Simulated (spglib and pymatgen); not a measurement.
This cell was written in a non-standard basis with a shifted origin.

```xyz
4
Lattice="0.0098 -1.4632 5.1103 3.4667 -0.5914 -1.6536 5.0158 2.1620 0.6094" Properties=species:S:1:pos:R:3 pbc="T T T"
Ga     1.7537    -1.4081     3.2400
Ga     5.5107     0.9451     1.1419
Ga     3.0027    -0.1360     0.8372
Zr     4.2616    -0.3271     3.5447
```

**Question.** Reduce this cell to its standard setting and name the space group.

**Answer.** Tetragonal, point group 4/mmm, Pearson symbol tI8; the primitive cell holds 4 atoms. Sites, in one of the equivalent choices of origin:

Space group I4/mmm (No. 139); a = 3.8862 Å, b = 3.8862 Å, c = 9.1006 Å, α = 90.00°, β = 90.00°, γ = 90.00°

```csv
atom,site,symmetry,x,y,z
Zr,2a,4/mmm,0.0000,0.0000,0.0000
Ga,4d,-4m2,0.0000,0.5000,0.2500
Ga,2b,4/mmm,0.0000,0.0000,0.5000
```

The structure is the DFT-relaxed one (GGA, GGA+U or r2SCAN) of Materials Project entry mp-30685. By spglib and pymatgen, symprec 0.01 Å.
